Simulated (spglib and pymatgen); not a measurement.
Space group Pmm2 (No. 25); a = 3.5493 Å, b = 11.4080 Å, c = 3.6421 Å, α = β = γ = 90.00°

```json
[
 {"atom": "Tm", "site": "2h", "symmetry": "m..", "x": "0.5000", "y": "0.2034", "z": "0.4985"},
 {"atom": "Tm", "site": "1d", "symmetry": "mm2", "x": "0.5000", "y": "0.5000", "z": "0.7890"},
 {"atom": "Tm", "site": "1a", "symmetry": "mm2", "x": "0.0000", "y": "0.0000", "z": "0.0013"},
 {"atom": "Ni", "site": "2g", "symmetry": "m..", "x": "0.0000", "y": "0.3845", "z": "0.2999"},
 {"atom": "C", "site": "2g", "symmetry": "m..", "x": "0.0000", "y": "0.2287", "z": "0.0010"},
 {"atom": "C", "site": "2g", "symmetry": "m..", "x": "0.0000", "y": "0.3330", "z": "0.8008"},
 {"atom": "C", "site": "1c", "symmetry": "mm2", "x": "0.5000", "y": "0.0000", "z": "0.5079"}
]
```

Question: Expand the sites to the full conventional cell.

Answer: 11 atoms, in fractional coordinates:

```tsv
atom	x	y	z
Tm	0.5000	0.2034	0.4985
Tm	0.5000	0.7966	0.4985
Tm	0.5000	0.5000	0.7890
Tm	0.0000	0.0000	0.0013
Ni	0.0000	0.3845	0.2999
Ni	0.0000	0.6155	0.2999
C	0.0000	0.2287	0.0010
C	0.0000	0.7713	0.0010
C	0.0000	0.3330	0.8008
C	0.0000	0.6670	0.8008
C	0.5000	0.0000	0.5079
```

The structure is the DFT-relaxed one (GGA, GGA+U or r2SCAN) of Materials Project entry mp-1205529. By spglib and pymatgen, symprec 0.01 Å.
